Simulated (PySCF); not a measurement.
Gas-phase reaction: C₂H₂ (acetylene) + 3 C₂H₅OH + 2 CO ⇌ 5 CH₃CHO (ethanal)

Method: PySCF energies (xtb for GFN2) plus ideal-gas RRHO corrections (1 bar). Table values come from the NASA 1993 polynomials. † marks an energy on the PBE0/def2-TZVP geometry and frequencies; other levels use their own. MP2 freezes the core. 6-31G* has spherical d functions here. All species are closed-shell singlets. B3LYP is the form with VWN-RPA correlation. MP2 isn't extrapolated to the basis-set limit.

```csv
level,"ΔH°(298 K), kJ"
table,-133.2
B3LYP/6-31G*,…
BLYP/def2-TZVP†,…
GFN2-xTB,-397.9
HF/6-31G*,-161.1
MP2/def2-TZVPP†,-128.1
PBE0/def2-QZVP†,…
r2SCAN/def2-TZVP†,…
ωB97X-V/def2-TZVP†,-186.4
```

Question: What belongs in the gaps?

Answer: 
- B3LYP/6-31G*, ΔH°(298 K), kJ: -274.5
- BLYP/def2-TZVP†, ΔH°(298 K), kJ: -215.0
- PBE0/def2-QZVP†, ΔH°(298 K), kJ: -213.0
- r2SCAN/def2-TZVP†, ΔH°(298 K), kJ: -227.6
